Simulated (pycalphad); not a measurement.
An equivalent pycalphad script:

```python
from pycalphad import Database, equilibrium, calculate, variables as v
import numpy as np
db = Database('COST507.tdb')
comps = ['TI', 'FE', 'MN', 'VA']
phases = ['ALPHA_TIMN', 'BCC_A2', 'BETA_TIMN', 'CBCC_A12', 'CUB_A13', 'FCC_A1', 'FETI', 'HCP_A3', 'LAVES_C14', 'LIQUID', 'MN3TI', 'MN4TI']
eq = equilibrium(db, comps, phases, {v.X('FE'): 0.1638, v.X('MN'): 0.0728, v.T: np.arange(2150, 499, -75), v.P: 101325, v.N: 1}, output=['HM', 'SM'])
```

CALPHAD calculation (pycalphad, COST 507 light-alloy database (1999)), 1 atm. The database dates from 1999; later assessments differ in places, in temperatures and in the compounds included. The system is extrapolated from its subsystems; higher-order compounds may be missing. Amounts are mole fractions of atoms. Kinetics are ignored, which matters at the lower temperatures.

Results at three of the temperatures:

```
T = 1850.00 K, P = 101325 Pa, N = 1 mol of atoms
G = -129032 J/mol, H = 58738 J/mol, S = 101.50 J/(mol K)  (SER reference)
chemical potentials (J/mol): Ti -117125, Fe -172365, Mn -156396
phase             fraction      x(Ti)      x(Fe)      x(Mn)
LIQUID              1.0000     0.7634     0.1638     0.0728
```

```
T = 1475.00 K, P = 101325 Pa, N = 1 mol of atoms
G = -92787 J/mol, H = 41559 J/mol, S = 91.08 J/(mol K)  (SER reference)
chemical potentials (J/mol): Ti -82683, Fe -130557, Mn -113755
phase             fraction      x(Ti)      x(Fe)      x(Mn)
LIQUID              0.8855     0.7540     0.1708     0.0752
BCC_A2              0.1145     0.8360     0.1098     0.0542
```

```
T = 500.00 K, P = 101325 Pa, N = 1 mol of atoms
G = -24537 J/mol, H = -1586 J/mol, S = 45.90 J/(mol K)  (SER reference)
chemical potentials (J/mol): Ti -16843, Fe -56708, Mn -32838
phase             fraction      x(Ti)      x(Fe)      x(Mn)
HCP_A3              0.5812     0.9999   1.36e-06   7.56e-05
FETI                0.2382     0.5000     0.5000       none
LAVES_C14           0.1806     0.3495     0.2475     0.4030
```

Changes of the phase set, refined by bisection:

| T (K) | phases above | phases below |
|---|---|---|
| 1493.5 | liquid | bcc + liquid |
| 1371.4 | bcc + liquid | bcc |
| 1152.6 | bcc | bcc + LAVES_C14 |
| 1028.3 | bcc + LAVES_C14 | bcc + FETI + LAVES_C14 |
| 776.2 | bcc + FETI + LAVES_C14 | FETI + hcp + LAVES_C14 |

Database names, with the compositions (at.%) that they take in these runs: LAVES_C14: Ti 35-46 Mn 19-40 Fe 25-35; FETI: Ti 50 Fe 50. BCC_A2 is bcc; HCP_A3 is hcp. An entry "none" or "no" means that the model of the phase leaves that element out.
